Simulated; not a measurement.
```
CELL_PARAMETERS angstrom
      4.89949     0.00000     0.00000
      0.00000     4.89949     0.00000
      0.00000     0.00000     4.56541
ATOMIC_POSITIONS crystal
  Sn 0.50000 0.00000 0.26757
  Sn 0.00000 0.50000 0.73243
  S  0.00000 0.00000 0.00000
  S  0.50000 0.50000 0.00000
```

Problem. Compute the reciprocal basis b1, b2, b3 (a_i·b_j = 2π δ_ij).

Solution. rows in 1/Å:
```
1.2824  0.0000  0.0000
0.0000  1.2824  0.0000
0.0000  0.0000  1.3763
```

Zone volume 2.263 Å⁻³.

Problem. How many irreducible k-points remain of a Γ-centred 10×10×10 mesh, with time reversal?

Solution. 126 of 1000.

Cell and atoms are relaxed ones (PBE, not spin-polarised, no dispersion term). This is a model phase: the elements were set into a structure type, and it need not exist. By spglib and pymatgen, symprec 0.01 Å.
